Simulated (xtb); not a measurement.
xtb input (GFN2-xTB):

```bash
xtb mol.xyz --gfn 2 --ohess tight --chrg 1 --uhf 0
```
mol.xyz:
```
5

Ta    -0.02840166    -0.02319395     0.01218283
H      1.30946113    -0.23523586     1.22425159
H     -1.23009403     0.99345138     0.69425824
H     -0.69111427    -1.53039472    -0.47971850
H      0.67139429     0.82630839    -1.44174083
```

Output:

```
           -------------------------------------------------
          |                Calculation Setup                |
           -------------------------------------------------

           -------------------------------------------------
          |                 G F N 2 - x T B                 |
           -------------------------------------------------

        Reference                      10.1021/acs.jctc.8b01176
      * Hamiltonian:
        H0-scaling (s, p, d)           1.850000    2.230000    2.230000
        zeta-weighting                 0.500000
      * Dispersion:
        s8                             2.700000
        a1                             0.520000
        a2                             5.000000
        s9                             5.000000
      * Repulsion:
        kExp                           1.500000    1.000000
        rExp                           1.000000
      * Coulomb:
        alpha                          2.000000
        third order                    shell-resolved
        anisotropic                    true
        a3                             3.000000
        a5                             4.000000
        cn-shift                       1.200000
        cn-exp                         4.000000
        max-rad                        5.000000

          ...................................................
          :                      SETUP                      :
          :.................................................:
          :  # basis functions                  14          :
          :  # atomic orbitals                  13          :
          :  # shells                            7          :
          :  # electrons                         8          :
          :  max. iterations                   250          :
          :  Hamiltonian                  GFN2-xTB          :
          :  restarted?                      false          :
          :  GBSA solvation                  false          :
          :  PC potential                    false          :
          :  electronic temp.          300.0000000     K    :
          :  accuracy                    1.0000000          :
          :  -> integral cutoff          0.2500000E+02      :
          :  -> integral neglect         0.1000000E-07      :
          :  -> SCF convergence          0.1000000E-05 Eh   :
          :  -> wf. convergence          0.1000000E-03 e    :
          :  Broyden damping             0.4000000          :
          :  net charge                          1          :
          :  unpaired electrons                  0          :
          ...................................................

 iter      E             dE          RMSdq      gap      omega  full diag
   1     -3.3895456 -0.338955E+01  0.583E+00    1.73       0.0  T
   2     -3.3902913 -0.745721E-03  0.387E+00    1.77       1.0  T
   3     -3.3906003 -0.308973E-03  0.405E-01    1.74       1.0  T
   4     -3.3907064 -0.106121E-03  0.296E-01    1.80       1.0  T
   5     -3.3907109 -0.445114E-05  0.127E-01    1.80       1.0  T
   6     -3.3907149 -0.405229E-05  0.194E-02    1.79       2.3  T
[...]
Molecule has the following symmetry elements: 4*(C3) 3*(C2) 3*(S4) 6*(sigma)
It seems to be the Td point group
     4   1 H    0.998 --     1 Ta   0.837
     5   1 H    0.998 --     1 Ta   0.837
 ---------------------------------------------------------------------------

Topologies differ in total number of bonds
Writing topology from bond orders to xtbtopo.mol

molecular dipole:
                 x           y           z       tot (Debye)
 q only:        0.012       0.012       0.004
   full:        0.012       0.012       0.007       0.046
molecular quadrupole (traceless):
                xx          xy          yy          xz          yz          zz
 q only:       -0.004       0.002       0.004      -0.002      -0.001       0.001
  q+dip:        0.000       0.003      -0.001      -0.002      -0.000       0.000
   full:       -0.012       0.002       0.010      -0.003      -0.004       0.002

           -------------------------------------------------
          |                Geometry Summary                 |
           -------------------------------------------------

      molecular mass/u    :      184.9796386
   center of mass at/Å    :        0.0062094       0.0062603       0.0026803
  moments of inertia/u·Å² :        0.9055870E+01   0.9066466E+01   0.9075220E+01
rotational constants/cm⁻¹ :        0.1861514E+01   0.1859339E+01   0.1857545E+01

           -------------------------------------------------
          |               Frequency Printout                |
           -------------------------------------------------
 projected vibrational frequencies (cm⁻¹)
eigval :       -0.00    -0.00    -0.00     0.00     0.00     0.00
eigval :      457.71   458.24   458.69   606.99   608.10   907.60
eigval :     1102.13  1102.91  1102.94
 reduced masses (amu)
   1:  7.23   2:148.42   3:148.95   4:169.99   5: 51.92   6:  7.59   7:  4.12   8:  4.12
   9:  4.12  10:  1.01  11:  1.01  12:  1.01  13:  1.81  14:  1.82  15:  1.82
 IR intensities (km·mol⁻¹)
   1:  0.19   2:  4.41   3:  4.42   4:  5.07   5:  1.54   6:  0.19   7:238.32   8:237.48
   9:236.74  10:  0.00  11:  0.00  12:  0.00  13:124.36  14:124.88  15:124.51
 Raman intensities (Ä⁴*amu⁻¹)
   1:  0.00   2:  0.00   3:  0.00   4:  0.00   5:  0.00   6:  0.00   7:  0.00   8:  0.00
   9:  0.00  10:  0.00  11:  0.00  12:  0.00  13:  0.00  14:  0.00  15:  0.00
 output can be read by thermo (or use thermo option).
 writing <g98.out> molden fake output.
 recommended (thermochemical) frequency scaling factor: 1.0
           -------------------------------------------------
          |             Thermodynamic Functions             |
           -------------------------------------------------

td  symmetry found (for desy threshold:  0.10E+00) used in thermo

          ...................................................
          :                      SETUP                      :
          :.................................................:
          :  # frequencies                           9      :
          :  # imaginary freq.                       0      :
          :  linear?                             false      :
          :  only rotor calc.                    false      :
          :  symmetry                               td      :
          :  rotational number                      12      :
          :  scaling factor                  1.0000000      :
          :  rotor cutoff                   50.0000000 cm⁻¹ :
          :  imag. cutoff                  -20.0000000 cm⁻¹ :
          :.................................................:

    mode    ω/cm⁻¹     T·S(HO)/kcal·mol⁻¹    T·S(FR)/kcal·mol⁻¹   T·S(vib)
   ------------------------------------------------------------------------
   ------------------------------------------------------------------------

   temp. (K)  partition function   enthalpy   heat capacity  entropy
                                   cal/mol     cal/K/mol   cal/K/mol   J/K/mol
 298.15  VIB   1.62                  758.627      7.383      3.509
         ROT   174.                  888.752      2.981     13.231
         INT   282.                 1647.379     10.364     16.739
         TR   0.243E+28             1481.254      4.968     41.533
Note: The following floating-point exceptions are signalling: IEEE_DENORMAL
normal termination of xtb
         TOT                        3128.6328    15.3318    58.2718   243.8092

       T/K    H(0)-H(T)+PV         H(T)/Eh          T*S/Eh         G(T)/Eh
   ------------------------------------------------------------------------
    298.15    0.498579E-02    0.204894E-01    0.276868E-01   -0.719736E-02
   ------------------------------------------------------------------------

         :::::::::::::::::::::::::::::::::::::::::::::::::::::
         ::                  THERMODYNAMIC                  ::
         :::::::::::::::::::::::::::::::::::::::::::::::::::::
         :: total free energy          -3.391067521377 Eh   ::
         ::.................................................::
         :: total energy               -3.383870162447 Eh   ::
         :: zero point energy           0.015503653436 Eh   ::
         :: G(RRHO) w/o ZPVE           -0.022701012367 Eh   ::
         :: G(RRHO) contrib.           -0.007197358930 Eh   ::
         :::::::::::::::::::::::::::::::::::::::::::::::::::::

optimized geometry written to: xtbopt.xyz

           -------------------------------------------------
          | TOTAL ENERGY               -3.383870162447 Eh   |
          | TOTAL ENTHALPY             -3.363380715283 Eh   |
          | TOTAL FREE ENERGY          -3.391067521377 Eh   |
          | GRADIENT NORM               0.000124594672 Eh/α |
          | HOMO-LUMO GAP               1.854970251950 eV   |
           -------------------------------------------------

------------------------------------------------------------------------
------------------------------------------------------------------------
 total:
 SCF:
 ANC optimizer:
 analytical hessian:
```
